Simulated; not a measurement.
Molecule: C6H11, net charge 0, doublet state. It need not be the lowest isomer of its formula. SMILES: C1CCC(C1)[CH2]
Structure (B3LYP-D3(BJ)/def2-TZVP minimum search):
```
C
H 1 1.0957
C 1 1.4788 2 109.51
H 3 1.0805 1 122.19 2 11.99
H 3 1.0834 4 117.83 1 -175.51
C 1 1.5439 2 108.45 3 -125.83
H 6 1.0902 1 112.31 2 48.99
H 6 1.0938 7 107.15 1 -118.97
C 6 1.5415 7 113.18 8 -122.02
H 9 1.0904 6 111.32 7 93.81
H 9 1.0909 10 106.67 6 120.81
C 1 1.5491 2 107.60 3 125.36
H 12 1.0903 1 112.50 2 -50.88
H 12 1.0938 13 107.42 1 119.42
C 12 1.5361 13 113.36 14 122.59
H 15 1.0904 12 111.93 13 -85.96
H 15 1.0916 16 106.80 12 -120.36
```
Charge 0, spin multiplicity 2.

Computed values are from the program. Correlated levels leave the core frozen unless marked. UHF or UKS for open shells. Spin-orbit coupling is left out. No relativistic terms. CBS marks a two-point X^-3 extrapolation of the correlation energy; Hartree-Fock from the larger set. [CCSD(T)-MP2]/basis is that difference in the basis named.

```yaml
atomisation energy De: 1649.9 kcal/mol at RI-MP2/CBS(cc-pVTZ,cc-pVQZ)+[CCSD(T)-MP2]/cc-pVTZ
total_energy: -234.8768 Eh at RI-MP2/CBS(cc-pVTZ,cc-pVQZ)+[CCSD(T)-MP2]/cc-pVTZ
dipole_moment: 0.37 D at CCSD(T)/aug-cc-pVDZ
T1 diagnostic: 0.010 at CCSD/cc-pVTZ
```
